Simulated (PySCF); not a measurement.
Gas-phase reaction: 2 SiCl3F + 4 ClF → 2 SiF3 + 5 Cl2

Method: PySCF energies (xtb for GFN2) plus ideal-gas RRHO corrections (1 bar). † marks an energy on the PBE0/def2-TZVP geometry and frequencies; other levels use their own. CCSD(T) freezes the core. Open shells (unrestricted): SiF3 (multiplicity 2); the rest are closed-shell singlets. GFN2 has no spin-polarisation term. CCSD(T) isn't extrapolated to the basis-set limit.

PBE0/def2-TZVP gives ΔH°(298 K) = 21 kJ.

Problem. What do GFN2-xTB, HF/def2-TZVP†, CCSD(T)/def2-TZVPP† give?

Solution. GFN2-xTB: -9 kJ; HF/def2-TZVP†: -93 kJ; CCSD(T)/def2-TZVPP†: 33 kJ. For scale, ΔH°(298 K) is 21 kJ at this level, 71 kJ at ωB97M-V/def2-TZVP†, and runs from -93 to 114 kJ over the 20 levels computed († marks an energy on the PBE0/def2-TZVP geometry).
